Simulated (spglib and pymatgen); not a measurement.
```cif
data_H8Ga4Na12O36P8
_chemical_formula_sum 'Na12 Ga4 H8 P8 O36'
_space_group_name_H-M_alt 'C2/m'
_space_group_IT_number 12
_space_group_name_Hall '-C 2y'
_cell_length_a 15.59760
_cell_length_b 7.23960
_cell_length_c 7.14523
_cell_angle_alpha 90.000
_cell_angle_beta 96.584
_cell_angle_gamma 90.000
loop_
_atom_site_label
_atom_site_type_symbol
_atom_site_symmetry_multiplicity
_atom_site_Wyckoff_symbol
_atom_site_fract_x
_atom_site_fract_y
_atom_site_fract_z
_atom_site_occupancy
Na1 Na 4 g 0.00000 0.23560 0.00000 1
Na2 Na 4 i 0.38940 0.00000 0.29320 1
Na3 Na 4 f 0.25000 0.25000 0.50000 1
Ga1 Ga 4 e 0.25000 0.25000 0.00000 1
H1 H 4 i 0.05880 0.00000 0.39640 1
H2 H 4 i 0.18810 0.00000 0.17670 1
P1 P 4 i 0.12110 0.50000 0.22710 1
P2 P 4 i 0.11810 0.00000 0.70340 1
O1 O 4 i 0.02290 0.50000 0.21830 1
O2 O 4 i 0.33270 0.00000 0.57170 1
O3 O 8 j 0.14750 0.32260 0.11710 1
O4 O 8 j 0.33120 0.32220 0.23380 1
O5 O 4 i 0.02640 0.00000 0.76040 1
O6 O 4 i 0.11680 0.00000 0.47770 1
O7 O 4 i 0.24160 0.00000 0.11840 1
```

Which lines does a powder of this crystal give with neutron radiation (λ = 1.5401 Å)?

Simulated powder pattern, neutron, λ = 1.5401 Å (kinematic, ideal powder, no thermal factors, coherent scattering alone; the 30 strongest lines at most, above 1 %, up to 2θ = 90°):

```csv
2θ (°),I/Imax (%),hkl
11.41,59,(200)
12.46,43,(001)
17.94,100,(-1 1 1)
18.84,45,(111)
25.58,55,(311)
27.16,42,(220)
27.63,48,(021)
28.81,51,(202)
32.57,27,(-5 1 1)
35.38,37,(022)
37.15,34,(421)
42.69,26,(512)
43.19,51,(-7 1 1)
44.23,68,(422)
45.40,41,(-1 3 2)
46.85,51,(800)
47.20,26,(403)
50.36,45,(040)
57.40,68,(-8 2 2)
58.30,32,(441)
60.44,96,(224)+(-4 2 4)
65.53,26,(424)
71.23,58,(840)
74.85,31,(044)+(-2 4 4)
78.33,38,(-11 3 1)
79.28,29,(-7 5 1)
83.25,26,(933)
83.89,28,(460)
84.76,29,(062)
86.08,27,(-11 3 3)
```

The structure is the DFT-relaxed one (GGA, GGA+U or r2SCAN) of Materials Project entry mp-733844. (spglib and pymatgen; tolerance 0.01 Å.)
